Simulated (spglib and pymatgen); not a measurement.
**PrP₃H₆O₁₂ in P-6**

Space group P-6 (No. 174); a = b = 6.874 Å, c = 6.125 Å, α = β = 90.00°, γ = 120.00°

```json
[
 {"atom": "Pr", "site": "1a", "symmetry": "-6..", "x": "0.0000", "y": "0.0000", "z": "0.0000"},
 {"atom": "H", "site": "6l", "symmetry": "1", "x": "0.0570", "y": "0.4894", "z": "0.1259"},
 {"atom": "P", "site": "3k", "symmetry": "m..", "x": "0.3885", "y": "0.2705", "z": "0.5000"},
 {"atom": "O", "site": "3k", "symmetry": "m..", "x": "0.4848", "y": "0.0987", "z": "0.5000"},
 {"atom": "O", "site": "3j", "symmetry": "m..", "x": "0.0613", "y": "0.4044", "z": "0.0000"},
 {"atom": "O", "site": "6l", "symmetry": "1", "x": "0.2710", "y": "0.2494", "z": "0.2881"}
]
```

In the conventional cell, repeated periodically, the O atom at (0.0613, 0.4044, 0.0000) of the first cell is replaced by Sc; no atom relaxes.

Question: What space group results, and how do the sites split?

Answer: Monoclinic, point group m (order 2, from 6), Pearson symbol mP22. Geometry alone; nothing is said of energy. Sites in one of the equivalent settings:

Space group Pm (No. 6); a = 6.874 Å, b = 6.125 Å, c = 6.874 Å, α = 90.00°, β = 120.00°, γ = 90.00°

```json
[
 {"atom": "Pr", "site": "1a", "symmetry": "m", "x": "0.0000", "y": "0.0000", "z": "0.0000"},
 {"atom": "H", "site": "2c", "symmetry": "1", "x": "0.5106", "y": "0.1259", "z": "0.5676"},
 {"atom": "H", "site": "2c", "symmetry": "1", "x": "0.0570", "y": "0.1259", "z": "0.4894"},
 {"atom": "H", "site": "2c", "symmetry": "1", "x": "0.4324", "y": "0.1259", "z": "0.9430"},
 {"atom": "P", "site": "1b", "symmetry": "m", "x": "0.7295", "y": "0.5000", "z": "0.1180"},
 {"atom": "P", "site": "1b", "symmetry": "m", "x": "0.3885", "y": "0.5000", "z": "0.2705"},
 {"atom": "P", "site": "1b", "symmetry": "m", "x": "0.8820", "y": "0.5000", "z": "0.6115"},
 {"atom": "O", "site": "1b", "symmetry": "m", "x": "0.4848", "y": "0.5000", "z": "0.0987"},
 {"atom": "O", "site": "1b", "symmetry": "m", "x": "0.6140", "y": "0.5000", "z": "0.5152"},
 {"atom": "O", "site": "1b", "symmetry": "m", "x": "0.9013", "y": "0.5000", "z": "0.3860"},
 {"atom": "O", "site": "1a", "symmetry": "m", "x": "0.5956", "y": "0.0000", "z": "0.6569"},
 {"atom": "Sc", "site": "1a", "symmetry": "m", "x": "0.0613", "y": "0.0000", "z": "0.4044"},
 {"atom": "O", "site": "1a", "symmetry": "m", "x": "0.3431", "y": "0.0000", "z": "0.9387"},
 {"atom": "O", "site": "2c", "symmetry": "1", "x": "0.9784", "y": "0.2881", "z": "0.7290"},
 {"atom": "O", "site": "2c", "symmetry": "1", "x": "0.7505", "y": "0.2881", "z": "0.0216"},
 {"atom": "O", "site": "2c", "symmetry": "1", "x": "0.2710", "y": "0.2881", "z": "0.2494"}
]
```

Coordinates from mp-556063 of the Materials Project (computed, not measured). Worked out with spglib and pymatgen to 0.01 Å.
